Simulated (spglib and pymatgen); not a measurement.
# RbGe structure problem

RbGe: tetragonal, a = 11.1102 Å, b = 11.1102 Å, c = 18.0553 Å, α = 90.00°, β = 90.00°, γ = 90.00°.

### Question
Compute d for (-1 1 0) and (3 0 -1) and their interplanar angle.

### Answer
d(-1 1 0) = 7.856 Å, d(3 0 -1) = 3.628 Å, angle between normals 133.8°; both lie in the zone [-1 -1 -3].

### Question
Compute d for (3 2 -1) and (111) and their interplanar angle.

### Answer
d(3 2 -1) = 3.038 Å, d(111) = 7.204 Å, angle between normals 35.0°; both lie in the zone [3 -4 1].

### Question
Give the spacings of the planes (131) and (102) and the angle between them.

### Answer
d(131) = 3.449 Å, d(102) = 7.006 Å, angle between normals 69.9°; both lie in the zone [6 -1 -3].

The structure is the DFT-relaxed one (GGA, GGA+U or r2SCAN) of Materials Project entry mp-1199056. Analysis: spglib and pymatgen, 0.01 Å.
